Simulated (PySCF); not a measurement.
Calculation: PySCF with r2SCAN-D4/def2-TZVP // r2SCAN-D4/def2-SVP. Isolated molecules, 0 K electronic values unless said otherwise. One relaxed conformer stands for a flexible species; it need not be the lowest. Excitations are Tamm–Dancoff values on a coarser integration grid. The basis has no diffuse functions, so Rydberg states are missing or too high.

Reference species (SMILES): `Bc1cc2cc(ccc2s1)C#N` (neutral, multiplicity 1).

```yaml
S1–T1 gap (TDA): 1.02 eV
HOMO–LUMO gap: 2.95 eV
```

Changed species: `Bc1cc2sccc2cc1C#N`.

Task: Predict the effect on the S1–T1 gap (TDA) and HOMO–LUMO gap.

Result: the S1–T1 gap (TDA) decreases by 0.21 eV, to 0.81 eV; the HOMO–LUMO gap increases by 0.18 eV, to 3.13 eV.
